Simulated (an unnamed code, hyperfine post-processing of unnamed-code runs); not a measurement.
# From spin density to shift: 7Li in NaLi2MnPCO7

A spin-polarised calculation (DFT, PBEsol+U, plane-wave PAW, default files (PAW set soft_2), collinear spin, scalar-relativistic; the unnamed code) with all Mn moments parallel (S = 2.5 each) puts a spin density ρ↑ − ρ↓ of 0.002135 e/Å³, counted along the moments, at one Li nucleus (1 Mn through links of 96° (2)). Take g = 2, spin-only moments and Θ = 0 K (a pure Curie law); γ/2π of 7Li is 16.5483 MHz/T.

**Task.** Find the contact field, the hyperfine constant and the contact shift at 340 K and 290 K, supposing that the crystal is a paramagnet with these local moments at both.

1. A spin density ρ_s carries a moment density μB ρ_s, and the contact field is B_c = (2μ₀/3) μB ρ_s. For 1 e/Å³ that is 7.769 T, so B_c = 0.01659 T.

2. With H = A S·I summed over the ions, A = γB_c/(2πS) = 16.5483 × 0.01659 / 2.5 = 0.110 MHz.

3. In a field B0 the paramagnet reaches only a fraction of saturation, M/M_sat = g μB (S + 1) B0 / [3 k_B (T − Θ)]. At 340 K this is 4.6098e-03 per tesla, or 4.33 % at 9.4 T.

4. The shift is that fraction of B_c over B0, so B0 drops out: δ = 0.01659 × 4.6098e-03 × 10⁶ = 76 ppm at 340 K.

5. At 290 K it scales by (340 − Θ)/(290 − Θ) = 1.172, to 90 ppm.

6. The sign says that the spin at the nucleus is parallel to the Mn moments, as where half-filled orbitals delocalise onto the site. Over this level and the 2 others of the session's ladder with the same moment and an open gap (any hybrids aside), the field runs from 0.00900 to 0.0181 T. Orbital and pseudocontact parts are not included.

Wall times in the study that this comes from, which may hold more runs than are used here (unnamed code, NaLi2MnPCO7, 26 atoms), all on 4 threads of Arm Neoverse V1, shared host:

| run | level | k-mesh | cutoff | runs | wall time |
| --- | --- | --- | --- | --- | --- |
| relaxation of atoms and fields at the nuclei | PBEsol+U, spin-polarised | 4×3×3 | 420 eV | 1 | 3.8 min |
| SCF and fields at the nuclei | PBEsol+U, spin-polarised | 5×4×3 | 420 eV | 2 | 81 s to 1.9 min each |
| SCF and fields at the nuclei | LDA+U, spin-polarised | 5×4×3 | 420 eV | 1 | 63 s |
| SCF and fields at the nuclei | r2SCAN, spin-polarised | 5×4×3 | 500 eV | 1 | 2.3 min |

[Hosts, paths, dates, database ids (printed as entryN), source tags and the programs' standing remarks are cut or masked in the printed files.]
